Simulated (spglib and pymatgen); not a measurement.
Ba2Gd(CuO2)4 structure problem

The cell below is in an arbitrary setting: basis, origin, orientation and order of atoms are not standard.

```
CELL_PARAMETERS angstrom
      1.95740   -13.69856     0.00000
      3.91480     0.00000     0.00000
      1.95740   -13.69856     3.89956
ATOMIC_POSITIONS crystal
  Ba 0.52205 0.89436 0.03178
  Ba 0.06349 0.62364 0.03178
  Cu 0.71795 0.04641 0.53178
  Cu 0.41595 0.19741 0.53178
  Cu 0.16959 0.32059 0.53178
  Cu 0.86759 0.47159 0.53178
  Gd 0.79277 0.75900 0.03178
  O  0.68751 0.31163 0.03178
  O  0.85653 0.97712 0.53178
  O  0.18759 0.81159 0.53178
  O  0.72901 0.54088 0.53178
  O  0.89803 0.20637 0.03178
  O  0.00227 0.40425 0.53178
  O  0.58327 0.11375 0.53178
  O  0.39795 0.70641 0.53178
```

Question: Reduce this cell to its standard setting and name the space group.

Answer: Orthorhombic, point group mmm, Pearson symbol oS30; the primitive cell holds 15 atoms. Sites, in one of the equivalent choices of origin:

Space group Cmmm (No. 65); a = 3.9148 Å, b = 27.3971 Å, c = 3.8996 Å, α = β = γ = 90.00°

```json
[
 {"atom": "Ba", "site": "4j", "symmetry": "m2m", "x": "0.5000", "y": "0.1354", "z": "0.5000"},
 {"atom": "Gd", "site": "2c", "symmetry": "mmm", "x": "0.0000", "y": "0.5000", "z": "0.5000"},
 {"atom": "Cu", "site": "4i", "symmetry": "m2m", "x": "0.0000", "y": "0.0616", "z": "0.0000"},
 {"atom": "Cu", "site": "4i", "symmetry": "m2m", "x": "0.0000", "y": "0.2126", "z": "0.0000"},
 {"atom": "O", "site": "4i", "symmetry": "m2m", "x": "0.0000", "y": "0.1452", "z": "0.0000"},
 {"atom": "O", "site": "4i", "symmetry": "m2m", "x": "0.0000", "y": "0.4474", "z": "0.0000"},
 {"atom": "O", "site": "4i", "symmetry": "m2m", "x": "0.0000", "y": "0.2819", "z": "0.0000"},
 {"atom": "O", "site": "4j", "symmetry": "m2m", "x": "0.5000", "y": "0.4474", "z": "0.5000"}
]
```

The structure is the DFT-relaxed one (GGA, GGA+U or r2SCAN) of Materials Project entry mp-1214720. (spglib and pymatgen; tolerance 0.01 Å.)
